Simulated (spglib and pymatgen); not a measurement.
Space group I4/mcm (No. 140); a = 8.025 Å, b = 8.025 Å, c = 12.324 Å, α = 90.00°, β = 90.00°, γ = 90.00°

```csv
atom,site,symmetry,x,y,z
Rb,8h,m.2m,0.1856,0.3144,0.0000
Rb,4a,422,0.0000,0.0000,0.2500
Mg,4b,-42m,0.0000,0.5000,0.2500
H,16l,..m,0.3709,0.1291,0.1581
H,4c,4/m..,0.0000,0.0000,0.0000
```

**Question.** Do the factor-group analysis of the Γ-point phonons.

**Answer.** Point group 4/mmm, 18 atoms in the primitive cell, 54 modes. Γ = 3A1g + 3A2g + 2B1g + 4B2g + 6Eg + 2A1u + 6A2u + 3B1u + B2u + 9Eu. Acoustic: A2u + Eu. IR active: 5A2u + 8Eu. Raman active: 3A1g + 2B1g + 4B2g + 6Eg. Silent: 3A2g + 2A1u + 3B1u + B2u. (Labels as in phonopy's character tables, standard setting.)

Structure: Materials Project mp-643712, relaxed with DFT. (spglib and pymatgen; tolerance 0.01 Å.)
